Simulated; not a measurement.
**1T-ZnBrI bilayer (like faces together) in a perpendicular field**

Wanted: the out-of-plane response of the 1T-ZnBrI bilayer (like faces together). A positive field points along +c.

Main program and level: unnamed code; plane-wave DFT, r2SCAN-D4, built-in PAW.

## (1) The starting structure

The cell holds 6 atoms: 2 I, 2 Zn and 2 Br. Cell: a = 3.707 Å, b = 3.707 Å, c = 47.218 Å, α = 90.0°, β = 90.0°, γ = 120.0°. Regions: layer 1: 1T-ZnBrI, 3 atoms (1 I, 1 Zn and 1 Br); layer 2: 1T-ZnBrI, 3 atoms (1 I, 1 Zn and 1 Br). Vacuum lies along c.

## (2) Relaxing the slab

The starting cell is a guess, so the in-plane lattice and the atoms are relaxed first, with the slab cut off from its images along the normal.

Contents of input.yaml:

```yaml
crystal:
  lattice:
    - [3.707297, 0.0, 0.0]
    - [-1.8536485, 3.2106133814, 0.0]
    - [0.0, 0.0, 47.2182310966]
  atoms:
    - { symbol: I, position: [0.6666666667, 0.3333333333, 0.4140349934] }
    - { symbol: Zn, position: [0.0, 0.0, 0.4441231133] }
    - { symbol: Br, position: [0.3333333333, 0.6666666667, 0.4661147831] }
    - { symbol: I, position: [0.0, 0.0, 0.5859650066] }
    - { symbol: Zn, position: [0.3333333333, 0.6666666667, 0.5558768867] }
    - { symbol: Br, position: [0.6666666667, 0.3333333333, 0.5338852169] }
  periodic: [true, true, false]
kpoints:
  mp_grid: { grid: [12, 12, 1] }
hamiltonian:
  xc: r2scan
  dispersion: d4
scf:
  occupations: { method: fermi_dirac, width: 0.05 }
  convergence: { dr2_threshold: 1.0e-09 }
relax:
  f_tol: 0.004
  max_steps: 90
  cell: {}
output:
  write_potential: true
  write_density: true
  volumetric_format: npy
```

Started as:

```
$ dft run input.yaml --threads 4 --pin off --max-ram 12288MiB --backend cpu --events-out ev --progress --plain --runs-dir out
```

Numbers of over 12 decimals in the logs are rounded to 6 here.

What it wrote:

```text
Warning: relax.cell: scf.convergence.dr2_threshold = 1e-9 eV is looser than the 1.82776207165e-10 eV advised for a relaxation that steers and ends on the stress (1e-10 eV for each atom of the cell: 6, times the square of relax.cell.stress_2d_tol = 0.05 N/m over 18.1 Å (the atoms' height at the walk's start and 5 Å past either face), 2.760e-2 GPa, over a crystal's default 0.05). What an SCF threshold leaves in a stress goes as its square root, and in the free energy as the threshold itself, and one threshold admits the most on a small cell: [figures from the program's tests cut] Set scf.convergence.dr2_threshold to 1.82776207165e-10 eV or tighter. [rest of the remark cut]
Engine: dft, x86_64-unknown-linux-gnu
Pseudopotentials: kind: paw
Pseudopotential: I, paw, valence charge 17, recommended cutoff 500 eV (meta_gga), I.paw
Pseudopotential: Zn, paw, valence charge 12, recommended cutoff 500 eV (meta_gga), Zn.paw
Pseudopotential: Br, paw, valence charge 7, recommended cutoff 500 eV (meta_gga), Br.paw
Functional definition: r2SCAN
  parameter k0 = 0.174
  parameter k1 = 0.065
  parameter a1 = 4.9479
  exchange = r2scan_x(k0 = k0, k1 = k1, a1 = a1)
  correlation = r2scan_c
Crystal: 6 atoms, lattice volume = 562.024 Å³
Basis set: ecut = 500 eV, 14249 PW (Γ), exchange–correlation on 120×120×1440 points (64 copies of the dense FFT grid, shifted against one another)
Bands: 44, of which v1, the nominal top of the filled ones, is band 36 counted from 1 (35 counted from 0)
Symmetry: 6 space group operations
Space group: P3m1 (ITA 156), of the structure as read, at distance tolerance 8.3e-5 Å
k-points: 19 of 144 (time reversal used)
Non-local potential: I, projectors of the file, l = 0: 2, l = 1: 2, l = 2: 2, l = 3: 2
Non-local potential: Zn, projectors of the file, l = 0: 2, l = 1: 2, l = 2: 3, l = 3: 1
Non-local potential: Br, projectors of the file, l = 0: 2, l = 1: 2, l = 2: 2
PAW form: soft (Blöchl's): semilocal exchange-correlation on the pseudo side does not see the compensation charge
PAW frozen core: I, regenerated for the run's functional (the file was generated under x = pbe(κ = 0.804, μ = 0.219515), c = pbe(β = 0.066725))
PAW frozen core: Zn, regenerated for the run's functional (the file was generated under x = pbe(κ = 0.804, μ = 0.219515), c = pbe(β = 0.066725))
PAW frozen core: Br, regenerated for the run's functional (the file was generated under x = pbe(κ = 0.804, μ = 0.219515), c = pbe(β = 0.066725))
PAW one-centre angular grid: I, 590 points (default); XC on 160 Gauss nodes
PAW one-centre angular grid: Zn, 590 points (default); XC on 261 of its mesh's 2673 points in the sphere
PAW one-centre angular grid: Br, 302 points (default); XC on 160 Gauss nodes
Initial density: superposition of atomic densities (neutral atoms: chi_scale 0, normalization atom), corrected by the library's trained network
Initial wavefunctions: pseudopotential atomic-orbital guess
Functional: x = r2scan, c = r2scan; τ floored in thin density (d = 2e-4 eV/Å³)
SCF iter   1: F=—  HF=-27294.819734 eV  |F-HF|=—  |Δ(HF+E_count)|=         —  Δρ=5.36e-3  dr2=9.05e-2  dr2_τ=2.74e-2  ethr=1.77e-3  ⟨swp⟩=20.6  Hψ=6996  notcnv=0  defer=22
preconditioner: auto → Resta (q_TF=auto, 1.937 Å⁻¹)  ε∞=1.8  [insulator: Δε(μ)=2.770 eV  Ē_g=12.775 eV  σ=0.050 eV  W_gap=1.00  n_scr=28 (ndim 8)  ℏωp=11.3 eV  f_vac=0.741  D(μ)=0.00/eV (n_scr^D=0)  ε∞_Penn≈1.8  vacuum switching on, ρ_ref=1.2e-2 e/Å³]
SCF iter   2: F=—  HF=-27294.910366 eV  |F-HF|=—  |Δ(HF+E_count)|=   9.06e-2  Δρ=1.28e-3  dr2=2.04e-2  dr2_τ=3.83e-4  ethr=1.26e-4  ⟨swp⟩=4.6  Hψ=2232  notcnv=0  defer=46
SCF iter   3: F=—  HF=-27294.905367 eV  |F-HF|=—  |Δ(HF+E_count)|=   5.00e-3  Δρ=1.28e-3  dr2=5.13e-3  dr2_τ=4.91e-5  ethr=2.83e-5  ⟨swp⟩=3.2  Hψ=1621  notcnv=0  defer=46
SCF iter   4: F=—  HF=-27294.905932 eV  |F-HF|=—  |Δ(HF+E_count)|=   5.65e-4  Δρ=3.97e-4  dr2=7.14e-4  dr2_τ=9.88e-6  ethr=7.13e-6  ⟨swp⟩=3.6  Hψ=1846  notcnv=0  defer=46
SCF iter   5: F=—  HF=-27294.905926 eV  |F-HF|=—  |Δ(HF+E_count)|=   5.73e-6  Δρ=5.64e-5  dr2=5.80e-5  dr2_τ=1.29e-6  ethr=9.91e-7  ⟨swp⟩=3.6  Hψ=1966  notcnv=0  defer=46
SCF iter   6: F=—  HF=-27294.905933 eV  |F-HF|=—  |Δ(HF+E_count)|=   6.63e-6  Δρ=2.97e-5  dr2=4.88e-6  dr2_τ=1.34e-7  ethr=8.05e-8  ⟨swp⟩=3.4  Hψ=1510  notcnv=0  defer=46
SCF iter   7: F=—  HF=-27294.905971 eV  |F-HF|=—  |Δ(HF+E_count)|=   3.86e-5  Δρ=9.54e-6  dr2=6.78e-7  dr2_τ=2.21e-8  ethr=6.78e-9  ⟨swp⟩=3.4  Hψ=1923  notcnv=0  defer=46
SCF iter   8: F=—  HF=-27294.905973 eV  |F-HF|=—  |Δ(HF+E_count)|=   1.66e-6  Δρ=3.05e-6  dr2=6.62e-8  dr2_τ=1.46e-9  ethr=9.42e-10  ⟨swp⟩=3.3  Hψ=1569  notcnv=0  defer=46
SCF iter   9: F=—  HF=-27294.905973 eV  |F-HF|=—  |Δ(HF+E_count)|=   1.92e-7  Δρ=7.59e-7  dr2=5.89e-9  dr2_τ=1.27e-10  ethr=9.20e-11  ⟨swp⟩=3.3  Hψ=1857  notcnv=0  defer=46
SCF iter  10: F=—  HF=-27294.905973 eV  |F-HF|=—  |Δ(HF+E_count)|=   7.93e-9  Δρ=5.12e-7  dr2=2.50e-9  dr2_τ=3.06e-11  ethr=1.39e-12  ⟨swp⟩=13.8  Hψ=7626  notcnv=0
SCF iter  11: F=-27294.905973 eV  HF=-27294.905973 eV  |F-HF|=6.29e-10  |Δ(HF+E_count)|=  4.11e-10  Δρ=1.55e-7  dr2=1.64e-10  dr2_τ=4.50e-12  ethr=1.39e-12  ⟨swp⟩=9.1  Hψ=6258  notcnv=0
SCF 1 converged in 11 iterations: F = -27294.905973 eV  dr2 = 1.64e-10
  greatest PAW one-centre occupation: 0.999 electrons in one spin orbital (limit 2), on the I atom at site 3 (counted from 0), in its partial waves of l = 2
relax step   1: F+E_penalty+E_count = -27294.90597326 eV  Δ(F+E_penalty+E_count) = +0.000e0 eV  max|allowed force component| = 4.362e0 eV/Å  Δτ_max = 0.0000 Å  P = +27.165 N/m  Ω = 562.024 Å³  fix = [c, alpha, beta]  reactions: c +0.000 N/m  (11 SCF iters, accepted)
Crystal: 6 atoms, lattice volume = 574.865 Å³
Basis set: ecut = 500 eV, 14549 PW (Γ), exchange–correlation on 120×120×1440 points (64 copies of the dense FFT grid, shifted against one another)
Initial density: handed on by an earlier stage of this run
Initial wavefunctions: those handed on with the density
iter 1 solved again at ethr=1.70e-4 eV; its pass at ethr=3.10e-3 eV (dr2=1.22e-1 eV) is discarded
SCF iter   1: F=—  HF=-27297.009219 eV  |F-HF|=—  |Δ(HF+E_count)|=         —  Δρ=4.15e-3  dr2=1.18e-1  dr2_τ=1.07e0  ethr=1.70e-4  ⟨swp⟩=4.5  Hψ=6140  notcnv=0
preconditioner: auto → Resta (q_TF=auto, 1.930 Å⁻¹)  ε∞=1.8  [insulator: Δε(μ)=2.373 eV  Ē_g=12.116 eV  σ=0.050 eV  W_gap=1.00  n_scr=28 (ndim 8)  ℏωp=11.2 eV  f_vac=0.735  D(μ)=0.00/eV (n_scr^D=0)  ε∞_Penn≈1.8  vacuum switching on, ρ_ref=1.1e-2 e/Å³]
[...]
relax step   8: F+E_penalty+E_count = -27298.09309379 eV  Δ(F+E_penalty+E_count) = -6.780e-7 eV  max|allowed force component| = 2.203e-3 eV/Å  Δτ_max = 0.0049 Å  P = -0.003 N/m  Ω = 625.879 Å³  energy of the carried Pulay correction = -3.875e-3 eV  fix = [c, alpha, beta]  reactions: c -0.000 N/m  (8 SCF iters, accepted)
Initial wavefunctions: pseudopotential atomic-orbital guess (no wavefunctions were taken with the density)
iter 1 solved again at ethr=1.23e-5 eV; its pass at ethr=3.10e-3 eV (dr2=8.84e-3 eV) is discarded
SCF iter   1: F=—  HF=-27298.094919 eV  |F-HF|=—  |Δ(HF+E_count)|=         —  Δρ=1.74e-4  dr2=1.07e-5  dr2_τ=1.21e-5  ethr=1.23e-5  ⟨swp⟩=4.3  Hψ=8321  notcnv=0
eigensolver tolerance schedule: the retry pair's looser diagonalisation over-reported the residual by 824.28 of it (diagonalisation noise at an unbounded share of the residual, at the tolerance the schedule requests for it); recorded, not acted on — ethr = c·dr2/N_el stays at c = 1.0e-1
preconditioner: auto → Resta (q_TF=auto, 1.903 Å⁻¹)  ε∞=1.9  [insulator: Δε(μ)=2.543 eV  Ē_g=11.602 eV  σ=0.050 eV  W_gap=1.00  n_scr=70 (ndim 8)  ℏωp=10.7 eV  f_vac=0.717  D(μ)=0.00/eV (n_scr^D=0)  ε∞_Penn≈1.9  vacuum switching on, ρ_ref=9.8e-3 e/Å³]
SCF iter   2: F=—  HF=-27298.096537 eV  |F-HF|=—  |Δ(HF+E_count)|=   1.62e-3  Δρ=1.00e-4  dr2=1.06e-5  dr2_τ=6.57e-5  ethr=1.49e-8  ⟨swp⟩=4.5  Hψ=2733  notcnv=0
SCF iter   3: F=—  HF=-27298.097785 eV  |F-HF|=—  |Δ(HF+E_count)|=   1.25e-3  Δρ=2.70e-5  dr2=2.00e-6  dr2_τ=1.37e-6  ethr=1.47e-8  ⟨swp⟩=3.1  Hψ=1525  notcnv=0
SCF iter   4: F=—  HF=-27298.097848 eV  |F-HF|=—  |Δ(HF+E_count)|=   6.33e-5  Δρ=4.75e-6  dr2=1.85e-7  dr2_τ=2.18e-8  ethr=2.77e-9  ⟨swp⟩=3.6  Hψ=1855  notcnv=0  defer=4
SCF iter   5: F=—  HF=-27298.097856 eV  |F-HF|=—  |Δ(HF+E_count)|=   7.74e-6  Δρ=2.12e-6  dr2=4.81e-8  dr2_τ=3.96e-9  ethr=2.57e-10  ⟨swp⟩=3.4  Hψ=1741  notcnv=0  defer=4
SCF iter   6: F=—  HF=-27298.097860 eV  |F-HF|=—  |Δ(HF+E_count)|=   3.84e-6  Δρ=8.85e-7  dr2=2.36e-8  dr2_τ=4.67e-10  ethr=6.68e-11  ⟨swp⟩=3.2  Hψ=1601  notcnv=0  defer=4
SCF iter   7: F=—  HF=-27298.097860 eV  |F-HF|=—  |Δ(HF+E_count)|=   3.99e-9  Δρ=3.28e-7  dr2=1.26e-9  dr2_τ=6.34e-11  ethr=3.27e-11  ⟨swp⟩=2.5  Hψ=1090  notcnv=0  defer=4
iter 8 met the thresholds in force, and the SCF goes on: an eigenvalue changes by 4.73 meV, over its tolerance of 1.04 meV (output.eigenvalues, Limitations)
SCF iter   8: F=-27298.097860 eV  HF=-27298.097860 eV  |F-HF|=3.01e-9  |Δ(HF+E_count)|=   1.74e-8  Δρ=9.31e-8  dr2=9.77e-11  dr2_τ=5.22e-12  ethr=1.39e-12  ⟨swp⟩=21.2  Hψ=7579  notcnv=0
iter 9 met the thresholds in force, and the SCF goes on: an eigenvalue changes by 5.16 meV, over its tolerance of 1.04 meV (output.eigenvalues, Limitations)
SCF iter   9: F=-27298.097860 eV  HF=-27298.097860 eV  |F-HF|=5.89e-10  |Δ(HF+E_count)|=   2.74e-9  Δρ=3.19e-8  dr2=2.53e-11  dr2_τ=3.35e-13  ethr=1.00e-12  ⟨swp⟩=8.6  Hψ=5107  notcnv=0
Mixer restart at iter 9: flushing history
SCF iter  10: F=-27298.097860 eV  HF=-27298.097860 eV  |F-HF|=3.46e-10  |Δ(HF+E_count)|=  7.17e-10  Δρ=7.22e-8  dr2=3.81e-10  dr2_τ=1.31e-12  ethr=1.00e-12  ⟨swp⟩=9.2  Hψ=5376  notcnv=0
SCF 9 converged in 10 iterations: F = -27298.097860 eV  dr2 = 3.81e-10
relax step   9: F+E_penalty+E_count = -27298.09785966 eV  Δ(F+E_penalty+E_count) = -4.766e-3 eV  max|allowed force component| = 1.980e-3 eV/Å  Δτ_max = 0.0000 Å  P = +0.020 N/m  Ω = 625.879 Å³  fix = [c, alpha, beta]  reactions: c +0.000 N/m  stress off target by 2.02e-2 N/m on what of the cell is left free  SCF on the basis re-selected at this cell (its energy is not comparable with the rows above)  (10 SCF iters)
basis re-selected at this cell: Δ(F+E_penalty+E_count) = -4.766e-3 eV, ΔP = +0.023 N/m vs the last step (what re-selecting the basis moved, of the pressure what is left beyond the Pulay correction that the steps carried, after the strain that the cell walked since its last selection, with what the two solves' SCF thresholds leave and, on support functions, any second-order correction that the steps lacked; it is no m [...]
WARN: The output density's exchange-correlation potential varies sharply where the density is thin. Do not read a vacuum level from v_tot or v_xc, or from such a field of the output density. On a cell that repeats whose density bears no net charge and no dipole along the vacuum's axis use v_es (v_loc + v_h of the components); under efield.dipole_correction with no amplitude use v_es + v_field, which holds any externa [...]
SCF converged after 10 iterations
an eigenvalue changed by more than its tolerance at an iteration that met the thresholds in force, so the SCF went on 2 times, its first undamped step at iteration 9: the last check found none over its tolerance
Free energy (F): -27298.097860 eV
Harris-Foulkes:  -27298.097860 eV  (|F-HF|=3.46e-10)
Internal energy: -27298.097860 eV  (E = F + TS)
E sigma→0 (E₀):  -27298.097860 eV
Fermi energy:    -4.858214 eV
--- Per-component energies (eV) ---
  E_band       = -1635.899851
  E_kinetic    = 905.134478
  E_local      = -272936.424787  (includes V_loc(G=0)·N_el)
  E_nonlocal   = 1202.848536
  E_hartree    = 135740.903745
  E_xc         = -987.772002
  E_vxc        = -610.194924  (∫ρ·V_xc dr)
  E_paw        = -17926.687338  (= ΣΔE_a)
  E_vpaw       = -1712.052708  (= ΣTr[D̂ρ^β])
  E_aug_tail   = -0.000165  (compensation charges beyond the density's cutoff)
  E_vtau       = 32.981971  (kinetic-family band-sum trace: ∫τ·v_τ [+ j·A + Jᵃ·Aᵃ] dr)
  E_ewald      = 126704.970932
  E_disp       = -0.535740  (pairwise vdW)
  E_core_change = -0.535519  (= ΣΔE_core)
  E_smearing   = -0.000000  (= −TS)
  E_closure    = 0.000000  (closes the sum)
  Σ components = -27298.097860   (vs F -27298.097860, Δ=0.00e0)
--- Forces (eV/Å), atoms counted from 1 ---
  atom   1  I      0.00000000    -0.00000000     0.00151962
  atom   2  Zn     0.00000000    -0.00000000    -0.00197871
  atom   3  Br    -0.00000000     0.00000000     0.00050599
  atom   4  I      0.00000000    -0.00000000    -0.00141809
  atom   5  Zn     0.00000000    -0.00000000     0.00177907
  atom   6  Br    -0.00000000     0.00000000    -0.00039720
  max |Σ_I F_I| component: 1.07e-5 eV/Å
--- 2D stress c σ (N/m, compression-positive) ---
        0.020243       0.000000      -0.000000
        0.000000       0.020243      -0.000000
       -0.000000      -0.000000       0.000000
  P = ½ c Tr σ = 0.0202 N/m
--- Band table (eV; the first three rows and the last of 19) ---
  k-point 0: bands = [... 32 lower, -6.1525, -6.1525, -6.1498, -6.1498, -3.1082, -2.6159, -0.8551 (-0.8551°), -0.7869 (-0.7869°), ... 4 higher]
  k-point 1: bands = [... 32 lower, -6.5152, -6.5042, -6.2073, -6.2032, -2.8465, -2.4592, -0.5440 (-0.5440°), -0.4943 (-0.4943°), ... 4 higher]
  k-point 2: bands = [... 32 lower, -7.2908, -7.0987, -6.3480, -6.3353, -2.4479, -2.3144, -0.5039 (-0.5039°), -0.3196 (-0.3196°), ... 4 higher]
  k-point 18: bands = [... 32 lower, -7.6147, -7.5686, -7.1794, -7.1286, -2.7177, -2.7016, 0.4191, 0.4733, ... 4 higher]
  ° read free of the cell's end (the report's vacuum.weakly_bound_levels)
--- Relaxed structure (8 steps of the walk, 8 accepted, 1 SCFs on fresh bases) ---
  F+E_penalty+E_count = -27298.09785966 eV   max|allowed force component| = 1.980e-3 eV/Å   (the final SCF, on the basis selected at the relaxed cell)
  cell:  # Å, volume = 625.8785 Å³
    - [3.912234, 0.0, 0]
    - [-1.956117, 3.388094, 0]
    - [0, 0, 47.2182310966]
  atoms:
    - { symbol: I, position: [0.666667, 0.333333, 0.400101] }
    - { symbol: Zn, position: [-8.495889483286285e-18, 0, 0.435111] }
    - { symbol: Br, position: [0.333333, 0.666667, 0.465292] }
    - { symbol: I, position: [1.3134901502477104e-17, 0, 0.599898] }
    - { symbol: Zn, position: [0.333333, 0.666667, 0.564890] }
    - { symbol: Br, position: [0.666667, 0.333333, 0.534707] }
```

Elapsed: 4.1 min, on 4 threads of Intel Xeon Platinum 8375C at 2.90GHz (Ice Lake), shared host; peak memory 2.4 GiB; 16 min of CPU time.

Relaxation path:

```
step  energy less that of the first step (eV)  largest force component (eV/Å)  volume (Å³)
   1                                   0.0000                          4.3617       562.02
   2                                  -2.3543                          1.6017       574.86
   3                                  -2.9670                          0.6927       596.89
   4                                  -3.1817                          0.0404       628.84
   5                                  -3.1851                          0.0933       625.88
   6                                  -3.1864                          0.0494       623.94
   7                                  -3.1871                          0.0048       625.64
   8                                  -3.1871                          0.0022       625.88
  9*                                  -3.1919                          0.0020       625.88
```

Relaxation steps marked * repeat the geometry before them on a plane-wave basis chosen anew for their cell, so energy and pressure can jump there.

Forces are held to the 6 operations that the run works with; a distortion that breaks them can't arise in this run.

```
cell as run  before  after  change
      a (Å)   3.707  3.912  +5.5 %
      b (Å)   3.707  3.912  +5.5 %
```

The atoms that moved most (Å, along periodic axes as changes of fractional coordinates times the final cell, across vacuum about the mean position):

```
atom     dx     dy      dz  length
  I1  0.000  0.000  -0.658   0.658
  I4  0.000  0.000   0.658   0.658
 Zn5  0.000  0.000   0.426   0.426
 Zn2  0.000  0.000  -0.426   0.426
 Br3  0.000  0.000  -0.039   0.039
 Br6  0.000  0.000   0.039   0.039
```

Final coordinates:

```xyz
6
Lattice="3.9122 0.0000 0.0000 -1.9561 3.3881 0.0000 0.0000 0.0000 47.2182" Properties=species:S:1:pos:R:3
I     1.9561    1.1294   18.8921
Zn    0.0000    0.0000   20.5452
Br    0.0000    2.2587   21.9703
I     0.0000    0.0000   28.3261
Zn    0.0000    2.2587   26.6731
Br    1.9561    1.1294   25.2479
```

Numbers from this step:

```
gap on the k-mesh : 2.543 eV
```

The lattice constant a goes from 3.707 to 3.912 Å.

[end of part 1 of 4]

[Logs are printed without paths, hosts, clocks, repeated set-up lines and the standing remarks that a program may print on its own settings, such as how far it seeks lower states.]

[Hosts, paths, dates, database ids (printed as entryN), source tags and the programs' standing remarks are cut or masked in the printed files.]

[Maps of the electrostatic potential energy from the program leave out the sawtooth potential of an applied field or a dipole correction, so their vacuum need not be flat; planar profiles and work functions include it.]
